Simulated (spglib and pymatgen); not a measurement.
Space group P6/mmm (No. 191); a = b = 5.3579 Å, c = 9.1989 Å, α = β = 90.00°, γ = 120.00°

```tsv
atom	site	symmetry	x	y	z
Na	1a	6/mmm	0.0000	0.0000	0.0000
As	4h	3m.	0.3333	0.6667	0.2849
I	1b	6/mmm	0.0000	0.0000	0.5000
O	6i	2mm	0.5000	0.5000	0.1758
```

Problem. How many optical modes are there at Γ, of which symmetry, and which show in IR and Raman spectra?

Solution. Point group 6/mmm, 12 atoms in the primitive cell, 36 modes. Γ = 2A1g + 2B1g + B2g + 3E1g + 2E2g + 4A2u + B1u + 2B2u + 5E1u + 2E2u. Acoustic: A2u + E1u. IR active: 3A2u + 4E1u. Raman active: 2A1g + 3E1g + 2E2g. Silent: 2B1g + B2g + B1u + 2B2u + 2E2u. (Labels as in phonopy's character tables, standard setting.)

Structure: Materials Project mp-1210094, relaxed with DFT. Analysis: spglib and pymatgen, 0.01 Å.
